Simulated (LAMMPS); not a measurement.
Size series of Cu (fcc), shape icosahedron, heated in steps.

Level of theory: classical MD, pair style eam, the elements' _u3.eam files (universal-3 set of Foiles, Baskes and Daw), run in LAMMPS.

```csv
atoms,energy above bulk (eV/atom)
55,0.547
147,0.392
561,0.251
2057,0.165
```

Q: Fit a straight line, y = a + b x^(-1/3), to these rows (x is the first column, y the second) and predict the run at x = 309.

A: Least squares gives a = 0.00056953 and b = 2.074. At x = 309 the fit predicts 0.307 eV/atom. The run itself gave 0.306 eV/atom, so the fit is 0.43 % high.

Caution (1 of the 5 runs): the potential energy dips on heating as the particle rearranges, so no melting point is read from it.
